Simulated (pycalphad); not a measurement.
Freezing of Zn-Mg alloys with rising Mg

Source of the numbers: pycalphad with the COST 507 light-alloy database (1999); pressure 1 atm. The database dates from 1999; later assessments differ in places, in temperatures and in the compounds included. Phase fractions are per mole of atoms.

Scheil-Gulliver runs (no diffusion in the solid, steps of 2 K) beside full equilibrium.

```
alloy              liquidus (K)  Scheil, half solid (K)  Scheil, 80 % solid (K)  Scheil, invariant end (K)  liquid left at that end  equilibrium solidus (K)
-----------------  ------------  ----------------------  ----------------------  -------------------------  -----------------------  -----------------------
Zn-13.15Mg (at.%)           739    at the invariant end    at the invariant end                        640                     0.65                      640
Zn-19.73Mg (at.%)           814                     650    at the invariant end                        640                     0.44                      654
Zn-26.3Mg (at.%)              ?                       ?    at the invariant end                        640                        ?                      654
Zn-78.9Mg (at.%)            722    at the invariant end    at the invariant end                        614                     0.68                      614
```

**Question.** Complete the blanks.

**Answer.** 
- Zn-26.3Mg (at.%), liquidus (K): 851
- Zn-26.3Mg (at.%), Scheil, half solid (K): 811
- Zn-26.3Mg (at.%), liquid left at that end: 0.22
